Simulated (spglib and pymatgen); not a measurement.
Space group P-62m (No. 189); a = b = 6.729 Å, c = 3.938 Å, α = β = 90.00°, γ = 120.00°

```json
[
 {"atom": "Sc", "site": "3f", "symmetry": "m2m", "x": "0.0000", "y": "0.5766", "z": "0.0000"},
 {"atom": "Ge", "site": "2d", "symmetry": "-6..", "x": "0.3333", "y": "0.6667", "z": "0.5000"},
 {"atom": "Ge", "site": "1a", "symmetry": "-62m", "x": "0.0000", "y": "0.0000", "z": "0.0000"},
 {"atom": "Pd", "site": "3g", "symmetry": "m2m", "x": "0.7512", "y": "0.7512", "z": "0.5000"}
]
```

**Question.** Expand the sites to the full conventional cell.

**Answer.** 9 atoms, in fractional coordinates:

```json
[
 {"atom": "Sc", "x": "0.0000", "y": "0.5766", "z": "0.0000"},
 {"atom": "Sc", "x": "0.4234", "y": "0.4234", "z": "0.0000"},
 {"atom": "Sc", "x": "0.5766", "y": "0.0000", "z": "0.0000"},
 {"atom": "Ge", "x": "0.3333", "y": "0.6667", "z": "0.5000"},
 {"atom": "Ge", "x": "0.6667", "y": "0.3333", "z": "0.5000"},
 {"atom": "Ge", "x": "0.0000", "y": "0.0000", "z": "0.0000"},
 {"atom": "Pd", "x": "0.0000", "y": "0.2488", "z": "0.5000"},
 {"atom": "Pd", "x": "0.2488", "y": "0.0000", "z": "0.5000"},
 {"atom": "Pd", "x": "0.7512", "y": "0.7512", "z": "0.5000"}
]
```

The structure is the DFT-relaxed one (GGA, GGA+U or r2SCAN) of Materials Project entry mp-1078402. (spglib and pymatgen; tolerance 0.01 Å.)
